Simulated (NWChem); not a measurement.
|  | SMILES | formula | geometry optimised at |
|---|---|---|---|
| A | [Br][PbH] | PbHBr, singlet | PBE0/def2-SVP |
| B | [CH3][Sb]([CH3])[OH] | C2H7OSb | PBE0/def2-SVP |
| C | BOC | CH5BO | PBE0/def2-SVP |
| D | B(C)(O)C | C2H7BO | PBE0/def2-SVP |

### Question
Rank by lowest singlet excitation energy, lowest first, as NWChem gives it at B3LYP/def2-SVPD, TDA; def2 core potentials past Kr. Flexible species stand in one conformer each, which need not be the lowest.

### Answer
A (2.56 eV), B (5.04 eV), C (6.25 eV), D (7.12 eV)
